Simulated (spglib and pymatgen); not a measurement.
```cif
data_N2Sn6Zr10
_chemical_formula_sum 'Zr10 Sn6 N2'
_space_group_name_H-M_alt 'P63/mcm'
_space_group_IT_number 193
_space_group_name_Hall '-P 6c 2'
_cell_length_a 8.45337
_cell_length_b 8.45337
_cell_length_c 5.77760
_cell_angle_alpha 90.000
_cell_angle_beta 90.000
_cell_angle_gamma 120.000
loop_
_atom_site_label
_atom_site_type_symbol
_atom_site_symmetry_multiplicity
_atom_site_Wyckoff_symbol
_atom_site_fract_x
_atom_site_fract_y
_atom_site_fract_z
_atom_site_occupancy
Zr1 Zr 4 d 0.33333 0.66667 0.00000 1
Zr2 Zr 6 g 0.22086 0.22086 0.25000 1
Sn1 Sn 6 g 0.59459 0.59459 0.25000 1
N1 N 2 b 0.00000 0.00000 0.00000 1
```

Problem. Compute the powder pattern for Co Kα radiation (λ = 1.79026 Å).

Solution. Simulated powder pattern, Co Kα, λ = 1.79026 Å (kinematic, ideal powder, no thermal factors, no anomalous dispersion; the 30 strongest lines at most, above 1 %, up to 2θ = 90°):

```csv
2θ (°),d (Å),I/Imax (%),hkl
14.05,7.321,2.1,(1 0 -1 0)
28.31,3.660,1.3,(2 0 -2 0)
30.43,3.411,8.0,(1 1 -2 1)
36.10,2.889,18,(0002)
37.75,2.767,26,(2 1 -3 0)
38.92,2.687,7.5,(1 0 -1 2)
42.04,2.496,100,(2 1 -3 1)
43.04,2.440,23,(3 0 -3 0)
44.09,2.385,54,(1 1 -2 2)
46.50,2.268,12,(2 0 -2 2)
52.32,2.030,8.3,(3 1 -4 0)
53.23,1.998,1.7,(2 1 -3 2)
53.62,1.985,13,(2 2 -4 1)
55.72,1.916,12,(3 1 -4 1)
63.31,1.706,10,(2 2 -4 2)
67.43,1.613,1.5,(3 2 -5 1)
68.16,1.598,7.7,(4 1 -5 0)
68.98,1.581,24,(2 1 -3 3)
70.76,1.546,5.6,(4 0 -4 2)
75.38,1.464,9.1,(5 0 -5 0)
76.12,1.452,5.9,(3 2 -5 2)
76.59,1.444,7.7,(0004)
77.93,1.423,4.6,(2 2 -4 3)
79.68,1.397,4.4,(3 1 -4 3)
80.63,1.384,5.0,(4 2 -6 0)
81.68,1.369,10,(3 3 -6 1)
83.41,1.345,1.8,(4 2 -6 1)
86.53,1.306,23,(5 0 -5 2)
88.71,1.280,5.2,(2 1 -3 4)
89.96,1.266,7.3,(3 3 -6 2)
```

The structure is the DFT-relaxed one (GGA, GGA+U or r2SCAN) of Materials Project entry mp-1189871. Analysis: spglib and pymatgen, 0.01 Å.
